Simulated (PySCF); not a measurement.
Gas-phase reaction: C4H10 (isobutane) + 3 HCHO (formaldehyde) ⇌ 3 CO + 4 CH4

Computed with PySCF (xtb for GFN2) and rigid-rotor harmonic-oscillator thermochemistry at 1 bar. Table values come from the NASA 1993 polynomials. † marks an energy on the PBE0/def2-TZVP geometry and frequencies; other levels use their own. 6-31G* has spherical d functions here. All species are closed-shell singlets.

Levels: a) PBE/def2-TZVP†; b) ωB97X-V/def2-TZVP†; c) GFN2-xTB; d) ωB97M-V/def2-TZVP†; e) HF/6-31G*.

### Question
Order the levels by the distance of their ΔH°(298 K) from the table for this reaction, closest first.

### Answer
d (+0 kJ), b (+33 kJ), a (+78 kJ), e (-118 kJ), c (+490 kJ)

The table gives -169 kJ. The order holds for this reaction alone, and for the 1993 entries, some of which have been revised since.
